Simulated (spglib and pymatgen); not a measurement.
# FeClO in Pmmn

```cif
data_Cl2Fe2O2
_chemical_formula_sum 'Fe2 Cl2 O2'
_space_group_name_H-M_alt 'Pmmn :1'
_space_group_IT_number 59
_space_group_name_Hall 'P 2 2ab -1ab'
_cell_length_a 3.27690
_cell_length_b 3.84811
_cell_length_c 8.17802
_cell_angle_alpha 90.000
_cell_angle_beta 90.000
_cell_angle_gamma 90.000
loop_
_space_group_symop_operation_xyz
  'x, y, z'
  '-x, -y, z'
  'x+1/2, -y+1/2, -z'
  '-x+1/2, y+1/2, -z'
  '-x+1/2, -y+1/2, -z'
  'x+1/2, y+1/2, -z'
  '-x, y, z'
  'x, -y, z'
loop_
_atom_site_label
_atom_site_type_symbol
_atom_site_symmetry_multiplicity
_atom_site_Wyckoff_symbol
_atom_site_fract_x
_atom_site_fract_y
_atom_site_fract_z
_atom_site_occupancy
Fe1 Fe 2 b 0.50000 0.00000 0.10925 1
Cl1 Cl 2 a 0.00000 0.00000 0.31957 1
O1 O 2 a 0.00000 0.00000 0.95296 1
```

Question: How many optical modes are there at Γ, of which symmetry, and which show in IR and Raman spectra?

Answer: Point group mmm, 6 atoms in the primitive cell, 18 modes. Γ = 3Ag + 3B2g + 3B3g + 3B1u + 3B2u + 3B3u. Acoustic: B1u + B2u + B3u. IR active: 2B1u + 2B2u + 2B3u. Raman active: 3Ag + 3B2g + 3B3g. Silent: none. (Labels as in phonopy's character tables, standard setting.)

Structure: Materials Project mp-540828, relaxed with DFT. By spglib and pymatgen, symprec 0.01 Å.
